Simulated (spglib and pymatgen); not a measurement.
Total pair distribution g(r) of the ideal crystal, all pairs weighted alike, broadened by a Gaussian of σ = 0.08 Å:

```json
[
 {"r (Å)": "2.4", "g(r)": "0.00"},
 {"r (Å)": "2.5", "g(r)": "0.02"},
 {"r (Å)": "2.6", "g(r)": "0.45"},
 {"r (Å)": "2.7", "g(r)": "2.84"},
 {"r (Å)": "2.8", "g(r)": "5.49"},
 {"r (Å)": "2.9", "g(r)": "4.22"},
 {"r (Å)": "3.0", "g(r)": "1.75"},
 {"r (Å)": "3.1", "g(r)": "0.59"},
 {"r (Å)": "3.2", "g(r)": "0.37"},
 {"r (Å)": "3.3", "g(r)": "0.85"},
 {"r (Å)": "3.4", "g(r)": "0.86"},
 {"r (Å)": "3.5", "g(r)": "1.05"},
 {"r (Å)": "3.6", "g(r)": "1.07"},
 {"r (Å)": "3.7", "g(r)": "0.36"},
 {"r (Å)": "3.8", "g(r)": "0.30"},
 {"r (Å)": "3.9", "g(r)": "0.77"},
 {"r (Å)": "4.0", "g(r)": "0.88"},
 {"r (Å)": "4.1", "g(r)": "0.69"},
 {"r (Å)": "4.2", "g(r)": "0.21"},
 {"r (Å)": "4.3", "g(r)": "0.14"},
 {"r (Å)": "4.4", "g(r)": "0.45"},
 {"r (Å)": "4.5", "g(r)": "0.85"},
 {"r (Å)": "4.6", "g(r)": "0.60"},
 {"r (Å)": "4.7", "g(r)": "0.29"},
 {"r (Å)": "4.8", "g(r)": "1.04"},
 {"r (Å)": "4.9", "g(r)": "2.89"},
 {"r (Å)": "5.0", "g(r)": "2.66"},
 {"r (Å)": "5.1", "g(r)": "1.10"},
 {"r (Å)": "5.2", "g(r)": "1.01"},
 {"r (Å)": "5.3", "g(r)": "1.43"},
 {"r (Å)": "5.4", "g(r)": "1.27"},
 {"r (Å)": "5.5", "g(r)": "0.77"},
 {"r (Å)": "5.6", "g(r)": "0.65"},
 {"r (Å)": "5.7", "g(r)": "1.32"},
 {"r (Å)": "5.8", "g(r)": "1.20"},
 {"r (Å)": "5.9", "g(r)": "0.33"},
 {"r (Å)": "6.0", "g(r)": "0.28"}
]
```

Q: Which structure gives this pair distribution?
(A) Si4Rh3, Pnma (No. 62), a = 18.8317 Å, b = 3.6224 Å, c = 5.8281 Å, α = β = γ = 90.00°
(B) La2Rh7, R-3m, hexagonal axes (No. 166), a = b = 5.3384 Å, c = 39.9513 Å, α = β = 90.00°, γ = 120.00°
(C) GeRh, P2₁3 (No. 198), a = b = c = 4.9084 Å, α = β = γ = 90.00°
(D) Rh4Pb5, Fmmm (No. 69), a = 5.7827 Å, b = 9.8986 Å, c = 26.7603 Å, α = β = γ = 90.00°

A: D, Rh4Pb5, Fmmm (No. 69), a = 5.7827 Å, b = 9.8986 Å, c = 26.7603 Å, α = β = γ = 90.00°

Other candidates: GeRh, DFT-relaxed, Materials Project mp-20866; La2Rh7, DFT-relaxed, Materials Project mp-1190346; Si4Rh3, DFT-relaxed, Materials Project mp-540791.

Structure: Materials Project mp-569678, relaxed with DFT. Analysis: spglib and pymatgen, 0.01 Å.
